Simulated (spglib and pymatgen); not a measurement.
Space group C2/c (No. 15); a = 11.8155 Å, b = 9.9837 Å, c = 7.7270 Å, α = γ = 90.00°, β = 126.23°

```csv
atom,site,symmetry,x,y,z
Zr,4e,2,0.0000,0.2144,0.7500
Zr,8f,1,0.2057,0.4286,0.3336
F,4d,-1,0.2500,0.2500,0.5000
F,4e,2,0.0000,0.3935,0.2500
F,8f,1,0.1093,0.2926,0.0751
F,8f,1,0.3831,0.4461,0.0448
F,8f,1,0.2874,0.0296,0.3930
F,8f,1,0.3811,0.1206,0.2165
F,8f,1,0.1230,0.1536,0.6497
```

Primitive lattice vectors (Å):
```
 5.9077  -4.9919   0.0000
 5.9077   4.9919   0.0000
-4.5671   0.0000   6.2328
```

Question: Give the reciprocal lattice vectors (with 2π) and the volume of the Brillouin zone.

Answer: rows in 1/Å:
```
 0.5318  -0.6293   0.3897
 0.5318   0.6293   0.3897
 0.0000   0.0000   1.0081
```

Zone volume 0.6747 Å⁻³.

Question: How many irreducible k-points remain of a Γ-centred 7×7×7 mesh, with time reversal?

Answer: 100 of 343.

Coordinates from mp-1194272 of the Materials Project (computed, not measured). Analysis: spglib and pymatgen, 0.01 Å.
